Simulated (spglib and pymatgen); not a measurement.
**VIr3: one structure**

```
CELL_PARAMETERS angstrom
      3.81682     0.00000     0.00000
      0.00000     3.81682     0.00000
      0.00000     0.00000     3.81682
ATOMIC_POSITIONS crystal
  V  0.00000 0.00000 0.00000
  Ir 0.50000 0.50000 0.00000
  Ir 0.00000 0.50000 0.50000
  Ir 0.50000 0.00000 0.50000
```

Problem. Compute the reciprocal basis b1, b2, b3 (a_i·b_j = 2π δ_ij).

Solution. rows in 1/Å:
```
1.6462  0.0000  0.0000
0.0000  1.6462  0.0000
0.0000  0.0000  1.6462
```

Zone volume 4.461 Å⁻³.

Problem. Reduce the Γ-centred 12×12×12 Monkhorst–Pack mesh by symmetry and time reversal: how many points are left?

Solution. 84 of 1728.

Problem. Give a standard band path and its points in this reciprocal basis.

Solution. Several could match; the one computed here: the path of Hinuma et al. (seekpath, lattice type cP2): Γ–X, X–M, M–Γ, Γ–R, R–X, R–M.

```tsv
point	k1	k2	k3
Γ	0.0000	0.0000	0.0000
X	0.0000	0.5000	0.0000
M	0.5000	0.5000	0.0000
R	0.5000	0.5000	0.5000
```

Coordinates from mp-1082 of the Materials Project (computed, not measured). (spglib and pymatgen; tolerance 0.01 Å.)
